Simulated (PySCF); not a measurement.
Gas-phase reaction: 2 GaHCl2 ⇌ 2 GaCl + H2 + 2 Cl

Computed with PySCF (xtb for GFN2) and rigid-rotor harmonic-oscillator thermochemistry at 1 bar. † marks an energy on the PBE0/def2-TZVP geometry and frequencies; other levels use their own. 6-31G* has spherical d functions here. Open shells (unrestricted): Cl (multiplicity 2); the rest are closed-shell singlets. GFN2 has no spin-polarisation term. Spin-orbit splitting is ignored; it lowers the true energy and changes the entropy of Cl. B3LYP is the form with VWN-RPA correlation. Ga: all electrons, no relativistic terms. GaHCl2: computed as isolated molecules; such fragments, hydroxides, amides, oligomers or adducts are transient or little studied in the gas.

```json
[
 {"level": "B3LYP/6-31G*", "ΔH°(298 K), kJ": "___"},
 {"level": "B3LYP/def2-TZVP†", "ΔH°(298 K), kJ": "570"},
 {"level": "BLYP/def2-TZVP†", "ΔH°(298 K), kJ": "___"},
 {"level": "GFN2-xTB", "ΔH°(298 K), kJ": "642"},
 {"level": "PBE/def2-TZVP†", "ΔH°(298 K), kJ": "___"},
 {"level": "PBE0/def2-SVP†", "ΔH°(298 K), kJ": "660"}
]
```

Fill in the missing entries.


- B3LYP/6-31G*, ΔH°(298 K), kJ: 537
- BLYP/def2-TZVP†, ΔH°(298 K), kJ: 533
- PBE/def2-TZVP†, ΔH°(298 K), kJ: 627
